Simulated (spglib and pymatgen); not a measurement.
Space group Pnma (No. 62); a = 21.4623 Å, b = 4.0469 Å, c = 4.1044 Å, α = β = γ = 90.00°

```
atom  site  symmetry       x       y       z
----  ----  --------  ------  ------  ------
Pr      4c       .m.  0.1154  0.2500  0.7255
Ag      4c       .m.  0.2501  0.2500  0.2239
As      4c       .m.  0.1629  0.7500  0.2242
As      4c       .m.  0.0020  0.2500  0.1963
```

**Question.** Decompose the zone-centre vibrations into irreducible representations and say which are IR or Raman active.

**Answer.** Point group mmm, 16 atoms in the primitive cell, 48 modes. Γ = 8Ag + 4B1g + 8B2g + 4B3g + 4Au + 8B1u + 4B2u + 8B3u. Acoustic: B1u + B2u + B3u. IR active: 7B1u + 3B2u + 7B3u. Raman active: 8Ag + 4B1g + 8B2g + 4B3g. Silent: 4Au. (Labels as in phonopy's character tables, standard setting.)

**Question.** Which tensor components does the point group allow?

**Answer.** Point group: mmm
Centre of inversion: yes
Chiral (Sohncke) group: no
Spontaneous polarisation: forbidden
Dielectric tensor: 3 independent; non-zero ε11, ε22, ε33
Piezoelectric tensor: all zero
Elastic tensor: 9 independent; non-zero C11, C12, C13, C22, C23, C33, C44, C55, C66

(Cartesian frame: a along x, b in the xy plane; Voigt indices.)

Coordinates from mp-4308 of the Materials Project (computed, not measured). Analysis: spglib and pymatgen, 0.01 Å.
